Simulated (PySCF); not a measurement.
CH6O2Si2, SMILES O=C(O)[SiH2][SiH3].

Coordinates come from a ωB97X-D3(BJ)/def2-SVP optimisation. One conformer was computed; it need not be the lowest.

Two levels are set side by side: PBE/def2-TZVP (PySCF) and r2SCAN/def2-TZVP (PySCF). Same geometry, gas phase. Differences are taken from unrounded values.

```json
[
 {"quantity": "orbital gap (eV)", "PBE": "4.43"},
 {"quantity": "highest occupied level (eV)", "PBE": "-6.36"},
 {"quantity": "lowest empty level (eV)", "PBE": "-1.93"},
 {"quantity": "dipole moment (D)", "PBE": "1.42"},
 {"quantity": "mean polarisability (bohr³)", "PBE": "79.8"}
]
```

Question: These are the PBE values. What does r2SCAN give? (Estimate from the structure and the level; the computed values follow.)

Answer: 
```
quantity                     r2SCAN  PBE minus r2SCAN
---------------------------  ------  ----------------
orbital gap (eV)               4.90             -0.46
highest occupied level (eV)   -6.64              0.28
lowest empty level (eV)       -1.75             -0.18
dipole moment (D)              1.49             -0.07
mean polarisability (bohr³)    77.1               2.7
```

Rough cost on one machine, each run with all the roots and properties that it gave: r2SCAN against PBE about 4 times.
